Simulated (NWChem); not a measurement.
CH5NOZn; SMILES [O](C)[Zn][NH2]

```xyz
9

Zn     0.4420    -0.3668     0.0273
O      0.8450     1.3542     0.1486
C     -0.0137     2.4316     0.0072
H     -0.8319     2.4548     0.7588
H      0.5490     3.3763     0.1339
H     -0.4991     2.4912    -0.9907
N      0.3230    -2.1746    -0.0409
H      0.0545    -2.5780    -0.9355
H     -0.2533    -2.6180     0.6708
```
Atoms are numbered in this order, from 1.

All runs: NWChem. Pople sets run with spherical d functions. Geometry: optimised at PBE0/def2-SVP. No frequency run checked for a minimum. Vzz is the largest principal value of the second derivative of the potential at the nucleus (NWChem prints the opposite sign); η is the asymmetry. Non-relativistic.

| level | Vzz Zn1 (a.u.) | η Zn1 | Vzz O2 (a.u.) | η O2 | Vzz N7 (a.u.) | η N7 |
|---|---|---|---|---|---|---|
| B3LYP/6-31G* | -1.143 | 0.19 | 1.574 | 0.43 | -0.753 | 0.39 |
| PBE/6-31G* | [?] | 0.25 | [?] | 0.45 | [?] | 0.36 |
| PBE/def2-SVP | -1.029 | 0.28 | 1.611 | 0.49 | -0.844 | 0.30 |

Problem. What belongs in the gaps?

Solution. 
- PBE/6-31G*, Vzz Zn1 (a.u.): -0.876
- PBE/6-31G*, Vzz O2 (a.u.): 1.527
- PBE/6-31G*, Vzz N7 (a.u.): -0.718
